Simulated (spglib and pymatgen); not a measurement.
```cif
data_Ce20Ir16
_chemical_formula_sum 'Ce20 Ir16'
_space_group_name_H-M_alt 'Pnma'
_space_group_IT_number 62
_space_group_name_Hall '-P 2ac 2n'
_cell_length_a 7.38447
_cell_length_b 14.86063
_cell_length_c 7.59307
_cell_angle_alpha 90.000
_cell_angle_beta 90.000
_cell_angle_gamma 90.000
loop_
_space_group_symop_operation_xyz
  'x, y, z'
  '-x, -y, -z'
  '-x+1/2, -y, z+1/2'
  'x+1/2, y, -z+1/2'
  'x+1/2, -y+1/2, -z+1/2'
  '-x+1/2, y+1/2, z+1/2'
  '-x, y+1/2, -z'
  'x, -y+1/2, z'
loop_
_atom_site_label
_atom_site_type_symbol
_atom_site_symmetry_multiplicity
_atom_site_Wyckoff_symbol
_atom_site_fract_x
_atom_site_fract_y
_atom_site_fract_z
_atom_site_occupancy
Ce1 Ce 8 d 0.01070 0.09256 0.17888 1
Ce2 Ce 4 c 0.32061 0.25000 0.02142 1
Ce3 Ce 8 d 0.15915 0.12106 0.66602 1
Ir1 Ir 4 c 0.19210 0.25000 0.36009 1
Ir2 Ir 8 d 0.18593 0.53848 0.46275 1
Ir3 Ir 4 c 0.03960 0.75000 0.12065 1
```

Question: Decompose the zone-centre vibrations into irreducible representations and say which are IR or Raman active.

Answer: Point group mmm, 36 atoms in the primitive cell, 108 modes. Γ = 15Ag + 12B1g + 15B2g + 12B3g + 12Au + 15B1u + 12B2u + 15B3u. Acoustic: B1u + B2u + B3u. IR active: 14B1u + 11B2u + 14B3u. Raman active: 15Ag + 12B1g + 15B2g + 12B3g. Silent: 12Au. (Labels as in phonopy's character tables, standard setting.)

Structure: Materials Project mp-680536, relaxed with DFT. Worked out with spglib and pymatgen to 0.01 Å.
